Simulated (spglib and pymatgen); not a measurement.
**Tm$_{2}$S$_{2}$O structure problem**

An unreduced description of a crystal follows.

```
CELL_PARAMETERS angstrom
     -1.87318    -7.66830    -7.13348
     -0.12190     1.61967    -9.47501
      5.76696     4.00792    11.33487
ATOMIC_POSITIONS crystal
  O  0.78165 0.40758 0.95888
  O  0.08163 0.67414 0.02542
  O  0.95561 0.08154 0.13284
  O  0.25559 0.34810 0.19938
  S  0.56855 0.69035 0.81062
  S  0.82653 0.58056 0.31234
  S  0.21071 0.17512 0.84592
  S  0.27169 0.52572 0.75750
  S  0.30665 0.92845 0.54872
  S  0.76555 0.22996 0.40076
  S  0.73059 0.82723 0.60954
  S  0.46869 0.06533 0.34764
  Tm 0.21608 0.96340 0.91548
  Tm 0.82116 0.79228 0.24278
  Tm 0.04817 0.30677 0.18362
  Tm 0.32274 0.57006 0.02214
  Tm 0.71450 0.18562 0.13612
  Tm 0.69705 0.65689 0.68262
  Tm 0.98907 0.44891 0.97464
  Tm 0.34019 0.09879 0.47564
```

Task: What is the symmetry of this crystal? Give space group, standard cell and sites.

Result: Monoclinic, point group 2/m, Pearson symbol mP20; the primitive cell holds 20 atoms. Sites, in one of the equivalent choices of origin:

Space group P2₁/c (No. 14); a = 8.1851 Å, b = 6.7973 Å, c = 6.7979 Å, α = γ = 90.00°, β = 99.51°

```json
[
 {"atom": "Tm", "site": "4e", "symmetry": "1", "x": "0.1389", "y": "0.0533", "z": "0.2492"},
 {"atom": "Tm", "site": "4e", "symmetry": "1", "x": "0.5749", "y": "0.1460", "z": "0.3244"},
 {"atom": "S", "site": "4e", "symmetry": "1", "x": "0.0747", "y": "0.7226", "z": "0.0305"},
 {"atom": "S", "site": "4e", "symmetry": "1", "x": "0.3184", "y": "0.3690", "z": "0.4190"},
 {"atom": "O", "site": "4e", "symmetry": "1", "x": "0.6167", "y": "0.4130", "z": "0.1500"}
]
```

The structure is the DFT-relaxed one (GGA, GGA+U or r2SCAN) of Materials Project entry mp-8763. By spglib and pymatgen, symprec 0.01 Å.
